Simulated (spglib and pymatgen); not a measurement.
Dy$_{5}$S$_{7}$: monoclinic, a = 12.8093 Å, b = 3.7973 Å, c = 11.5811 Å, α = 90.00°, β = 104.67°, γ = 90.00°.

Problem. Compute d for (3 0 -1) and (-1 2 3) and their interplanar angle.

Solution. d(3 0 -1) = 4.240 Å, d(-1 2 3) = 1.703 Å, angle between normals 100.5°; both lie in the zone [1 -4 3].

Problem. Give the spacings of the planes (1 -2 3) and (-1 2 -1) and the angle between them.

Solution. d(1 -2 3) = 1.652 Å, d(-1 2 -1) = 1.839 Å, angle between normals 163.2°; both lie in the zone [-2 -1 0].

Problem. Give the spacings of the planes (1 -1 1) and (-1 3 -2) and the angle between them.

Solution. d(1 -1 1) = 3.381 Å, d(-1 3 -2) = 1.222 Å, angle between normals 167.1°; both lie in the zone [-1 1 2].

Coordinates from mp-1103125 of the Materials Project (computed, not measured). Worked out with spglib and pymatgen to 0.01 Å.
